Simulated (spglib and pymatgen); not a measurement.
# TbAlCu: a form to analyse

A powder of TbAlCu is hexagonal.

Simulated powder pattern, Co Kα, λ = 1.79026 Å (kinematic, ideal powder, no thermal factors, no anomalous dispersion; the 18 strongest lines at most, above 1 %, up to 2θ = 90°):

```
2θ (°)  I/Imax (%)
------  ----------
16.93           13
25.82           28
29.55           37
34.25           33
39.64          100
43.39           97
45.85           31
52.42           18
53.09           23
53.37           18
61.93           10
64.13           24
64.71           11
70.33           34
72.72           16
77.86           11
85.62           20
87.88           21
```

Q: Index the lines and give the lattice centring and cell parameters.

A: Centring P, a = b = 7.0203 Å, c = 4.0059 Å, α = β = 90.00°, γ = 120.00°. Lines: 16.93° (1 0 -1 0), 25.82° (0001), 29.55° (1 1 -2 0), 34.25° (2 0 -2 0), 39.64° (1 1 -2 1), 43.39° (2 0 -2 1), 45.85° (2 1 -3 0), 52.42° (3 0 -3 0), 53.09° (0002), 53.37° (2 1 -3 1), 61.93° (1 1 -2 2), 64.13° (3 1 -4 0), 64.71° (2 0 -2 2), 70.33° (3 1 -4 1), 72.72° (2 1 -3 2), 77.86° (3 0 -3 2), 85.62° (3 2 -5 1), 87.88° (3 1 -4 2). The structure behind the pattern has space group P-62m (No. 189); the lines alone need not fix it.

Coordinates from mp-1079357 of the Materials Project (computed, not measured). Analysis: spglib and pymatgen, 0.01 Å.
